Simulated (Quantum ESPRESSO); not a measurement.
## Quick settings and what they miss: Ba2H3I (P1, 6 atoms in the cell)

Self-consistent single point.

```xyz
6
Lattice="4.5364 0.0000 0.0000 -2.2682 3.9286 0.0000 0.0000 0.0000 8.1196" Properties=species:S:1:pos:R:3 pbc="T T T"
Ba     2.3325     1.3119     5.5147
Ba    -0.0204     2.6709     2.5490
H      2.2757     1.2350     2.8636
H     -0.0159     2.6489     5.2509
H      0.0146     0.0169     4.1604
I     -0.0501    -0.0264    -0.0397
```

Method of the run: LDA (PZ), GBRV 1.5 ultrasoft (LDA) pseudopotentials (plane waves; Quantum ESPRESSO 7.5).

Base settings: ecutwfc = 40 Ry; ecutrho = 200 Ry; occupations = fixed; potentials = {Ba: ba_lda_v1.uspp.F.UPF, H: h_lda_v1.4.uspp.F.UPF, I: i_lda_v1.uspp.F.UPF}; K_POINTS = automatic 6 6 3 0 0 0; nbnd = 19; conv_thr = 1e-11 Ry; mixing_beta = 0.4.

Tight run (finer mesh or higher cutoff; not a proven limit): ecutwfc: 40 Ry → 56 Ry; ecutrho: 200 Ry → 280 Ry; conv_thr: 1e-11 Ry → 7.3e-11 Ry; K_POINTS: automatic 6 6 3 0 0 0 → automatic 9 9 5 0 0 0. It gave top of the valence band (on the code's own zero) 5.75 eV; gap on the k-point mesh 2.09 eV; pressure -2.83 GPa; largest force (vector length) 0.302 eV/Å.

Quick runs, as changes from the base:
- A: the base itself
- B: ecutwfc: 40 Ry → 24 Ry; ecutrho: 200 Ry → 120 Ry; conv_thr: 1e-11 Ry → 7.3e-05 Ry; K_POINTS: automatic 6 6 3 0 0 0 → automatic 3 3 3 1 1 1
- C: ecutwfc: 40 Ry → 32 Ry; ecutrho: 200 Ry → 160 Ry; K_POINTS: automatic 6 6 3 0 0 0 → automatic 2 2 2 0 0 0
- D: ecutwfc: 40 Ry → 28 Ry; ecutrho: 200 Ry → 140 Ry; occupations: fixed → smearing; nbnd: 19 → default; K_POINTS: automatic 6 6 3 0 0 0 → automatic 4 4 4 1 1 1; smearing: default → mp; degauss: default → 0.019992 Ry
- E: ecutwfc: 40 Ry → 32 Ry; ecutrho: 200 Ry → 160 Ry; K_POINTS: automatic 6 6 3 0 0 0 → automatic 6 6 6 0 0 0

Dashes: time of B, C, under 30 s.

Gaps are read on each run's own mesh, which may miss the band edges.

The count of work is k-points × plane waves × bands × iterations; it is no time. Core times come from one kind of shared machine and are given to one figure; runs under 30 s give none.

The starting cell comes from a database of computed structures (which also holds hypothetical and non-ambient phases and stackings), without a prior relaxation at this level. Its atoms were displaced at random from the sites of space group no. 164. Spin-orbit coupling is off.

```csv
run,energy less tight (meV/atom),pressure less tight (GPa),largest miss in a force vector (eV/Å),gap on the mesh less tight (eV),count of work / tight,core time / tight (rough)
A,1.3,-0.03,0.000,0.105,0.18,0.2
B,9.1,-0.19,0.018,0.614,0.024,–
C,51.0,0.60,0.196,-0.049,0.017,–
D,7.2,-0.08,0.002,0.482,0.17,0.1
E,5.0,-0.08,0.001,-0.029,0.26,0.2
```

Among the runs at the tight run's level, the energy misses run from 1.3 to 51.0 meV/atom.

Left out of this page: 1 run of the series outside the window shown, repeating another row's setting, or not comparable.
